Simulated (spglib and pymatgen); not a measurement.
```
CELL_PARAMETERS angstrom
      0.00000     3.98305     3.98305
      3.98305     0.00000     3.98305
      3.98305     3.98305     0.00000
ATOMIC_POSITIONS crystal
  Na 0.50000 0.50000 0.50000
  As 0.00000 0.00000 0.00000
  F  0.78163 0.78163 0.21837
  F  0.21837 0.21837 0.78163
  F  0.21837 0.78163 0.78163
  F  0.78163 0.21837 0.21837
  F  0.78163 0.21837 0.78163
  F  0.21837 0.78163 0.21837
```

Q: Give the reciprocal lattice vectors (with 2π) and the volume of the Brillouin zone.

A: rows in 1/Å:
```
-0.7887   0.7887   0.7887
 0.7887  -0.7887   0.7887
 0.7887   0.7887  -0.7887
```

Zone volume 1.963 Å⁻³.

Q: How many irreducible k-points remain of a Γ-centred 10×10×10 mesh, with time reversal?

A: 47 of 1000.

Q: Which high-symmetry points and path would a band plot use?

A: One answer among several that fit: the path of Hinuma et al. (seekpath, lattice type cF2): Γ–X, X–U, K–Γ, Γ–L, L–W, W–X.

```json
[
 {"point": "Γ", "k1": "0.0000", "k2": "0.0000", "k3": "0.0000"},
 {"point": "X", "k1": "0.5000", "k2": "0.0000", "k3": "0.5000"},
 {"point": "U", "k1": "0.6250", "k2": "0.2500", "k3": "0.6250"},
 {"point": "K", "k1": "0.3750", "k2": "0.3750", "k3": "0.7500"},
 {"point": "L", "k1": "0.5000", "k2": "0.5000", "k3": "0.5000"},
 {"point": "W", "k1": "0.5000", "k2": "0.2500", "k3": "0.7500"}
]
```

The structure is the DFT-relaxed one (GGA, GGA+U or r2SCAN) of Materials Project entry mp-1087215. (spglib and pymatgen; tolerance 0.01 Å.)
